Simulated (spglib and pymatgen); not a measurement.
Dy2CO5 in Cmcm

Space group Cmcm (No. 63); a = 3.756 Å, b = 6.808 Å, c = 15.064 Å, α = 90.00°, β = 90.00°, γ = 90.00°

```json
[
 {"atom": "Dy", "site": "8f", "symmetry": "m..", "x": "0.0000", "y": "0.6646", "z": "0.0932"},
 {"atom": "C", "site": "4c", "symmetry": "m2m", "x": "0.0000", "y": "0.0738", "z": "0.7500"},
 {"atom": "O", "site": "8f", "symmetry": "m..", "x": "0.0000", "y": "0.0148", "z": "0.1740"},
 {"atom": "O", "site": "8f", "symmetry": "m..", "x": "0.0000", "y": "0.3362", "z": "0.0575"},
 {"atom": "O", "site": "4c", "symmetry": "m2m", "x": "0.0000", "y": "0.7393", "z": "0.2500"}
]
```

All O atoms are moved by 0.15 Å along [001], the rest is kept.

Problem. What space group results, and how do the sites split?

Solution. Orthorhombic, point group mm2 (order 4, from 8), Pearson symbol oS32. Geometry alone; nothing is said of energy. Sites in one of the equivalent settings:

Space group Cmc2₁ (No. 36); a = 3.756 Å, b = 6.808 Å, c = 15.064 Å, α = β = γ = 90.00°

```
atom  site  symmetry       x       y       z
----  ----  --------  ------  ------  ------
Dy      4a       m..  0.0000  0.6646  0.4068
Dy      4a       m..  0.0000  0.6646  0.0932
C       4a       m..  0.0000  0.0738  0.7500
O       4a       m..  0.0000  0.0148  0.3359
O       4a       m..  0.0000  0.0148  0.1840
O       4a       m..  0.0000  0.3362  0.4524
O       4a       m..  0.0000  0.3362  0.0675
O       4a       m..  0.0000  0.7393  0.2600
```

Coordinates from mp-1225362 of the Materials Project (computed, not measured). Analysis: spglib and pymatgen, 0.01 Å.
